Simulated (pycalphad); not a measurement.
CALPHAD calculation (pycalphad, COST 507 light-alloy database (1999)), 1 atm. No gas phase is included, though pure Al would boil below 3050 K. These are 1990s assessments: newer ones move some temperatures and phases. Diffusion is slow at the low end, where real alloys seldom reach equilibrium.

Molar enthalpy of W-62.8Al (wt.%) in equilibrium (SER reference):

```csv
T (K),H (kJ/mol),phases
3050,95.04,LIQUID
2850,88.53,LIQUID
2650,82.07,LIQUID
2450,75.65,LIQUID
2250,69.25,LIQUID
2050,62.88,LIQUID
1850,56.53,LIQUID
1750,53.37,LIQUID
1650,50.20,LIQUID
1450,37.93,LIQUID + AL4W
1250,30.18,LIQUID + AL4W
950,13.57,AL12W + AL5W
850,10.32,AL12W + AL5W
750,7.27,AL12W + AL5W
550,1.57,AL12W + AL5W
```

Cooling from 1650 K to 950 K, across the freezing range, releases 36.6 kJ/mol, or 927 J/g. The slope is 32 J/(mol K) in the liquid and 33 J/(mol K) just below the solidus, where it includes any heat of precipitation. Liquidus 1571 K, solidus 969 K. Changes were sought between steps of 100 K, so a narrower field can be missed.

Database names, with the compositions (at.%) that they take in these runs: AL4W: Al 80 W 20; AL5W: Al 83 W 17; AL12W: Al 92 W 8.
